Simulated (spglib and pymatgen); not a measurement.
```cif
data_B24Ni84Tm8
_chemical_formula_sum 'Tm8 Ni84 B24'
_space_group_name_H-M_alt 'Fm-3m'
_space_group_IT_number 225
_space_group_name_Hall '-F 4 2 3'
_cell_length_a 10.54082
_cell_length_b 10.54082
_cell_length_c 10.54082
_cell_angle_alpha 90.000
_cell_angle_beta 90.000
_cell_angle_gamma 90.000
loop_
_atom_site_label
_atom_site_type_symbol
_atom_site_symmetry_multiplicity
_atom_site_Wyckoff_symbol
_atom_site_fract_x
_atom_site_fract_y
_atom_site_fract_z
_atom_site_occupancy
Tm1 Tm 8 c 0.25000 0.25000 0.25000 1
Ni1 Ni 32 f 0.38733 0.38733 0.38733 1
Ni2 Ni 48 h 0.00000 0.16845 0.16845 1
Ni3 Ni 4 a 0.00000 0.00000 0.00000 1
B1 B 24 e 0.00000 0.00000 0.27040 1
```

Q: Do the factor-group analysis of the Γ-point phonons.

A: Point group m-3m, 29 atoms in the primitive cell, 87 modes. Γ = 3A1g + A2g + 4Eg + 4T1g + 6T2g + 2A2u + 2Eu + 9T1u + 4T2u. Acoustic: T1u. IR active: 8T1u. Raman active: 3A1g + 4Eg + 6T2g. Silent: A2g + 4T1g + 2A2u + 2Eu + 4T2u. (Labels as in phonopy's character tables, standard setting.)

Coordinates from mp-21608 of the Materials Project (computed, not measured). Worked out with spglib and pymatgen to 0.01 Å.
